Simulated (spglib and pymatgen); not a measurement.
An unreduced description of a crystal follows.

```yaml
crystal:
  lattice:
    - [10.00991, -10.00991, 0.00000]
    - [0.00000, 0.00000, -4.85468]
    - [10.00991, 0.00000, 0.00000]
  atoms:
    - { symbol: N, position: [0.55837, 0.65265, 0.81247] }
    - { symbol: N, position: [0.48117, 0.54665, 0.61697] }
    - { symbol: N, position: [0.28567, 0.54665, 0.00797] }
    - { symbol: N, position: [0.05837, 0.65265, 0.81247] }
    - { symbol: N, position: [0.71147, 0.02905, 0.81247] }
    - { symbol: N, position: [0.63787, 0.07785, 0.41317] }
    - { symbol: N, position: [0.23857, 0.07785, 0.21177] }
    - { symbol: N, position: [0.97887, 0.07785, 0.57217] }
    - { symbol: N, position: [0.87817, 0.07785, 0.41317] }
    - { symbol: N, position: [0.73857, 0.07785, 0.05277] }
    - { symbol: N, position: [0.63557, 0.54665, 0.00797] }
    - { symbol: N, position: [0.98117, 0.54665, 0.16237] }
    - { symbol: N, position: [0.90527, 0.02905, 0.11867] }
    - { symbol: N, position: [0.78567, 0.54665, 0.16237] }
    - { symbol: N, position: [0.13787, 0.07785, 0.05277] }
    - { symbol: N, position: [0.33107, 0.54665, 0.46257] }
    - { symbol: N, position: [0.37817, 0.07785, 0.57217] }
    - { symbol: N, position: [0.40527, 0.02905, 0.81247] }
    - { symbol: N, position: [0.83107, 0.54665, 0.61697] }
    - { symbol: N, position: [0.47887, 0.07785, 0.21177] }
    - { symbol: N, position: [0.13557, 0.54665, 0.46257] }
    - { symbol: N, position: [0.21147, 0.02905, 0.50627] }
    - { symbol: Si, position: [0.94037, 0.68215, 0.04847] }
    - { symbol: Si, position: [0.76707, 0.19315, 0.18307] }
    - { symbol: Si, position: [0.34967, 0.19315, 0.44187] }
    - { symbol: Si, position: [0.67637, 0.68215, 0.81247] }
    - { symbol: Si, position: [0.47907, 0.19315, 0.60047] }
    - { symbol: Si, position: [0.26707, 0.19315, 0.02447] }
    - { symbol: Si, position: [0.44037, 0.68215, 0.81247] }
    - { symbol: Si, position: [0.84967, 0.19315, 0.60047] }
    - { symbol: Si, position: [0.17637, 0.68215, 0.57647] }
    - { symbol: Si, position: [0.13767, 0.19315, 0.44187] }
    - { symbol: Si, position: [0.63767, 0.19315, 0.02447] }
    - { symbol: Si, position: [0.97907, 0.19315, 0.18307] }
    - { symbol: Sm, position: [0.87617, 0.72735, 0.81247] }
    - { symbol: Sm, position: [0.74057, 0.72735, 0.44807] }
    - { symbol: Sm, position: [0.05837, 0.74245, 0.31247] }
    - { symbol: Sm, position: [0.55837, 0.74245, 0.31247] }
    - { symbol: Sm, position: [0.24057, 0.72735, 0.81247] }
    - { symbol: Sm, position: [0.37617, 0.72735, 0.17687] }
```

Q: Reduce this cell to its standard setting and name the space group.

A: Tetragonal, point group 4mm, Pearson symbol tP40; the primitive cell holds 40 atoms. Sites, in one of the equivalent choices of origin:

Space group P4bm (No. 100); a = 10.0099 Å, b = 10.0099 Å, c = 4.8547 Å, α = 90.00°, β = 90.00°, γ = 90.00°

```csv
atom,site,symmetry,x,y,z
Sm,2a,4..,0.0000,0.0000,0.9831
Sm,4c,..m,0.3178,0.1822,0.9982
Si,4c,..m,0.1180,0.3820,0.0434
Si,8d,1,0.0793,0.2087,0.5324
N,2b,2.mm,0.0000,0.5000,0.0729
N,4c,..m,0.1531,0.3469,0.6965
N,8d,1,0.0772,0.2273,0.1789
N,8d,1,0.1802,0.0795,0.6477
```

The structure is the DFT-relaxed one (GGA, GGA+U or r2SCAN) of Materials Project entry mp-16995. Analysis: spglib and pymatgen, 0.01 Å.
